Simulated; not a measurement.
Dissociation curve of GaAl, lowest triplet found (which spin is the ground state isn't settled by this scan).

UMP2 = MP2 on UHF/aug-cc-pVDZ, cores with 3d frozen; UCCSD(T) = CCSD(T) on UHF/aug-cc-pVDZ, cores with 3d frozen; ROMP2 = MP2 on ROHF/aug-cc-pVDZ, cores with 3d frozen; ROCCSD(T) = CCSD(T) on ROHF/aug-cc-pVDZ, cores with 3d frozen; NEVPT4(SD) = FIC NEVPT4(SD) on CASSCF(6,8)/aug-cc-pVDZ, cores with 3d frozen run with an electronic-structure code.

Energies are in eV, each relative to the lowest point of its own curve between 2.63 and 3.27 Å, where full CI is lowest.

| R / Å | UMP2 | UCCSD(T) | ROMP2 | ROCCSD(T) | NEVPT4(SD) |
|---|---|---|---|---|---|
| 2.63 | 0.026 | 0.035 | 0.026 | 0.035 | 0.038 |
| 2.76 | 0.000 | 0.000 | 0.000 | 0.000 | 0.000 |
| 2.87 | 0.027 | 0.018 | 0.028 | 0.018 | ___ |
| 3.04 | 0.124 | 0.100 | 0.127 | 0.100 | 0.094 |
| 3.27 | 0.343 | 0.267 | 0.319 | 0.263 | 0.250 |
| 3.52 | 0.625 | 0.489 | 0.607 | 0.477 | 0.435 |
| 3.92 | 0.872 | 0.798 | 0.880 | 0.786 | ___ |
| 4.31 | 0.993 | 0.974 | 1.011 | 0.969 | 0.880 |
| 4.76 | 1.070 | 1.073 | 1.093 | 1.072 | — |
| 5.36 | 1.123 | 1.133 | 1.149 | 1.134 | — |
| 6.13 | 1.154 | 1.165 | 1.181 | 1.166 | — |
| 7.08 | 1.168 | 1.180 | 1.196 | 1.181 | — |
| 8.18 | 1.174 | 1.186 | 1.202 | 1.187 | — |

Q: What belongs in the gaps?

A: 
- 2.87, NEVPT4(SD): 0.016
- 3.92, NEVPT4(SD): 0.695

A dash means that the run gave no value there, or that the column was ended at a point which the program doubted or which failed a test of continuity chosen for this set; such a test can also cut sound points.

The scan ran from 1.74 to 8.18 Å; beyond the distances shown full CI changes its symmetry label. The T1 diagnostic of CCSD on the restricted reference of ROMP2, ROCCSD(T) exceeds 0.045 at 3.52 to 3.92 Å.
